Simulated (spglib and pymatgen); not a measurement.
Space group P-62m (No. 189); a = 7.5177 Å, b = 7.5177 Å, c = 4.0389 Å, α = 90.00°, β = 90.00°, γ = 120.00°

| atom | site | symmetry | x | y | z |
|---|---|---|---|---|---|
| Er | 3f | m2m | 0.0000 | 0.5888 | 0.0000 |
| Mg | 3g | m2m | 0.7527 | 0.7527 | 0.5000 |
| Au | 2d | -6.. | 0.3333 | 0.6667 | 0.5000 |
| Au | 1a | -62m | 0.0000 | 0.0000 | 0.0000 |

All Er atoms are moved by 0.15 Å along [110], the rest is kept.

Task: Give the symmetry of the changed crystal and its independent sites.

Result: Orthorhombic, point group mm2 (order 4, from 12), Pearson symbol oS18. (No energy is implied.) Sites in one of the equivalent settings:

Space group Amm2 (No. 38); a = 4.0389 Å, b = 13.0210 Å, c = 7.5177 Å, α = β = γ = 90.00°

```csv
atom,site,symmetry,x,y,z
Er,4d,m..,0.0000,0.2944,0.3143
Er,2a,mm2,0.0000,0.0000,0.4312
Mg,4e,m..,0.5000,0.1236,0.1236
Mg,2b,mm2,0.5000,0.5000,0.2527
Au,4e,m..,0.5000,0.1667,0.5000
Au,2a,mm2,0.0000,0.0000,0.0000
```

Coordinates from mp-1205975 of the Materials Project (computed, not measured). By spglib and pymatgen, symprec 0.01 Å.
